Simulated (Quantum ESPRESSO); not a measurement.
Field gradients of K₂LiBiCl₆ from PBE PAW (JTH datasets; density from pw.x of a modified build of Quantum ESPRESSO, gradients reconstructed from it by a script), 25 Ha, k-mesh 4×4×4 through Γ:

```yaml
crystal:
  lattice:
    - [0.00000, 5.27490, 5.27490]
    - [5.27490, 0.00000, 5.27490]
    - [5.27490, 5.27490, 0.00000]
  atoms:
    - { symbol: K, position: [0.75000, 0.75000, 0.75000] }
    - { symbol: K, position: [0.25000, 0.25000, 0.25000] }
    - { symbol: Li, position: [0.50000, 0.50000, 0.50000] }
    - { symbol: Bi, position: [0.00000, 0.00000, 0.00000] }
    - { symbol: Cl, position: [0.74348, 0.25652, 0.25652] }
    - { symbol: Cl, position: [0.25652, 0.74348, 0.74348] }
    - { symbol: Cl, position: [0.25652, 0.74348, 0.25652] }
    - { symbol: Cl, position: [0.74348, 0.25652, 0.74348] }
    - { symbol: Cl, position: [0.25652, 0.25652, 0.74348] }
    - { symbol: Cl, position: [0.74348, 0.74348, 0.25652] }
```
Geometry: a computed entry of the Materials Project; it was not checked against measured cells. It is K2LiBiCl6 in Fm-3m; whether this form has been observed was not checked. Stability against distortions was not tested.

Vzz is the sum of three terms, each taken along its main axis: the smooth valence density, the ions (nucleus and frozen core) with the augmentation charges of all other spheres, and the all-electron minus smooth density in the atom's own sphere. The split hangs on the datasets.  Cores are frozen. Against all-electron runs on small test molecules, this scheme's |Vzz| missed by −3 to −9 % on Cl.

```json
[
 {"site": "Cl (atoms 5, 6, 7, 8, 9, 10)", "smooth valence density": "-0.046", "ions and other spheres": "0.121", "own sphere": "…", "Vzz (a.u.)": "…"}
]
```

Task: Complete the blanks.

Result: 
- Cl (atoms 5, 6, 7, 8, 9, 10), own sphere: 0.935
- Cl (atoms 5, 6, 7, 8, 9, 10), Vzz (a.u.): 1.009
